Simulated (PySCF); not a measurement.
Precursor series Mo F-CH3. Gas-phase values, no solvent. One relaxed conformer stands for each flexible species; it need not be the lowest.

The charge on the central atom (Mulliken) from two functionals at the same geometries (BP86-D3(BJ)/def2-SVP), both in PySCF: PBE-D3(BJ)/def2-TZVP and B3LYP-D3(BJ)/def2-TZVP. B3LYP has the VWN-RPA correlation part, as in Gaussian. 

```json
[
 {"species": "2 of 6 F replaced by CH3 ([Mo(F)4(CH3)2])", "PBE-D3(BJ)/def2-TZVP (e)": "1.33"},
 {"species": "3 of 6 F replaced by CH3 ([Mo(F)3(CH3)3])", "PBE-D3(BJ)/def2-TZVP (e)": "1.23"},
 {"species": "4 of 6 F replaced by CH3 ([Mo(F)2(CH3)4])", "PBE-D3(BJ)/def2-TZVP (e)": "1.07"},
 {"species": "5 of 6 F replaced by CH3", "PBE-D3(BJ)/def2-TZVP (e)": "0.97"}
]
```

Problem. What does B3LYP-D3(BJ)/def2-TZVP give for each?

Solution. 
- 2 of 6 F replaced by CH3 ([Mo(F)4(CH3)2]): 1.56
- 3 of 6 F replaced by CH3 ([Mo(F)3(CH3)3]): 1.43
- 4 of 6 F replaced by CH3 ([Mo(F)2(CH3)4]): 1.25
- 5 of 6 F replaced by CH3: 1.14
Over these rows, drawn at random from the members with no instability flagged (it was tested for open shells, ions and some series alone), PBE minus B3LYP-D3(BJ): mean -0.20 e, from -0.23 e to -0.17 e.
